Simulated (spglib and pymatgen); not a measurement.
SmRh₂: cubic, a = 7.5639 Å, b = 7.5639 Å, c = 7.5639 Å, α = 90.00°, β = 90.00°, γ = 90.00°.

### Question
Compute d for (1 2 -1) and (-1 0 2) and their interplanar angle.

### Answer
d(1 2 -1) = 3.088 Å, d(-1 0 2) = 3.383 Å, angle between normals 123.2°; both lie in the zone [4 -1 2].

### Question
Give the spacings of the planes (311) and (221) and the angle between them.

### Answer
d(311) = 2.281 Å, d(221) = 2.521 Å, angle between normals 25.2°; both lie in the zone [-1 -1 4].

### Question
Give the spacings of the planes (1 -2 1) and (1 3 -2) and the angle between them.

### Answer
d(1 -2 1) = 3.088 Å, d(1 3 -2) = 2.022 Å, angle between normals 139.8°; both lie in the zone [135].

The structure is the DFT-relaxed one (GGA, GGA+U or r2SCAN) of Materials Project entry mp-840. Worked out with spglib and pymatgen to 0.01 Å.
